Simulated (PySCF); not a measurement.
Gas-phase reaction: 2 TiCl₃OH + 2 Cl + H₂ → 2 TiCl₄ + 2 H₂O

Method: PySCF energies plus ideal-gas RRHO corrections (1 bar). † marks an energy on the PBE0/def2-TZVP geometry and frequencies; other levels use their own. CCSD(T) freezes the core. Open shells (unrestricted): Cl (multiplicity 2); the rest are closed-shell singlets. Spin-orbit splitting is ignored; it lowers the true energy and changes the entropy of Cl. TiCl₃OH: computed as isolated molecules; such fragments, hydroxides, amides, oligomers or adducts are transient or little studied in the gas. CCSD(T) isn't extrapolated to the basis-set limit. Warning, large T1 diagnostic: TiCl₄, TiCl₃OH (CCSD(T)/def2-SVP†).

| level | ΔH°(298 K), kJ |
|---|---|
| CCSD(T)/def2-SVP† | -366 |
| PBE/def2-SVP | -419 |
| PBE/def2-TZVP† | ___ |
| PBE0/def2-QZVP† | -456 |
| PBE0/def2-SVP† | ___ |
| LDA/def2-TZVP† | -526 |
| ωB97M-V/def2-TZVP† | ___ |

Question: Some entries are withheld; supply them.

Answer: 
- PBE/def2-TZVP†, ΔH°(298 K), kJ: -453
- PBE0/def2-SVP†, ΔH°(298 K), kJ: -408
- ωB97M-V/def2-TZVP†, ΔH°(298 K), kJ: -431
